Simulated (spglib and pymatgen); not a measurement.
Space group Pnma (No. 62); a = 11.8226 Å, b = 3.6442 Å, c = 10.2807 Å, α = β = γ = 90.00°

```json
[
 {"atom": "Yb", "site": "4c", "symmetry": ".m.", "x": "0.2053", "y": "0.2500", "z": "0.9187"},
 {"atom": "Fe", "site": "4c", "symmetry": ".m.", "x": "0.0125", "y": "0.7500", "z": "0.2924"},
 {"atom": "Fe", "site": "4c", "symmetry": ".m.", "x": "0.4915", "y": "0.2500", "z": "0.4064"},
 {"atom": "Fe", "site": "4c", "symmetry": ".m.", "x": "0.1785", "y": "0.2500", "z": "0.2172"},
 {"atom": "Fe", "site": "4c", "symmetry": ".m.", "x": "0.2022", "y": "0.2500", "z": "0.6249"},
 {"atom": "Fe", "site": "4c", "symmetry": ".m.", "x": "0.4327", "y": "0.2500", "z": "0.0364"},
 {"atom": "P", "site": "4c", "symmetry": ".m.", "x": "0.1131", "y": "0.2500", "z": "0.4209"},
 {"atom": "P", "site": "4c", "symmetry": ".m.", "x": "0.3735", "y": "0.2500", "z": "0.2360"},
 {"atom": "P", "site": "4c", "symmetry": ".m.", "x": "0.1036", "y": "0.7500", "z": "0.0992"}
]
```

### Question
List all atoms of the conventional cell.

### Answer
36 atoms, in fractional coordinates:

| atom | x | y | z |
|---|---|---|---|
| Yb | 0.2053 | 0.2500 | 0.9187 |
| Yb | 0.2947 | 0.7500 | 0.4187 |
| Yb | 0.7053 | 0.2500 | 0.5813 |
| Yb | 0.7947 | 0.7500 | 0.0813 |
| Fe | 0.0125 | 0.7500 | 0.2924 |
| Fe | 0.4875 | 0.2500 | 0.7924 |
| Fe | 0.5125 | 0.7500 | 0.2076 |
| Fe | 0.9875 | 0.2500 | 0.7076 |
| Fe | 0.0085 | 0.7500 | 0.9064 |
| Fe | 0.4915 | 0.2500 | 0.4064 |
| Fe | 0.5085 | 0.7500 | 0.5936 |
| Fe | 0.9915 | 0.2500 | 0.0936 |
| Fe | 0.1785 | 0.2500 | 0.2172 |
| Fe | 0.3215 | 0.7500 | 0.7172 |
| Fe | 0.6785 | 0.2500 | 0.2828 |
| Fe | 0.8215 | 0.7500 | 0.7828 |
| Fe | 0.2022 | 0.2500 | 0.6250 |
| Fe | 0.2978 | 0.7500 | 0.1250 |
| Fe | 0.7022 | 0.2500 | 0.8750 |
| Fe | 0.7978 | 0.7500 | 0.3750 |
| Fe | 0.0673 | 0.7500 | 0.5364 |
| Fe | 0.4327 | 0.2500 | 0.0364 |
| Fe | 0.5673 | 0.7500 | 0.9636 |
| Fe | 0.9327 | 0.2500 | 0.4636 |
| P | 0.1131 | 0.2500 | 0.4209 |
| P | 0.3869 | 0.7500 | 0.9209 |
| P | 0.6131 | 0.2500 | 0.0791 |
| P | 0.8869 | 0.7500 | 0.5791 |
| P | 0.1265 | 0.7500 | 0.7360 |
| P | 0.3735 | 0.2500 | 0.2360 |
| P | 0.6265 | 0.7500 | 0.7640 |
| P | 0.8735 | 0.2500 | 0.2640 |
| P | 0.1036 | 0.7500 | 0.0992 |
| P | 0.3964 | 0.2500 | 0.5992 |
| P | 0.6036 | 0.7500 | 0.4008 |
| P | 0.8964 | 0.2500 | 0.9008 |

The structure is the DFT-relaxed one (GGA, GGA+U or r2SCAN) of Materials Project entry mp-1197850. Worked out with spglib and pymatgen to 0.01 Å.
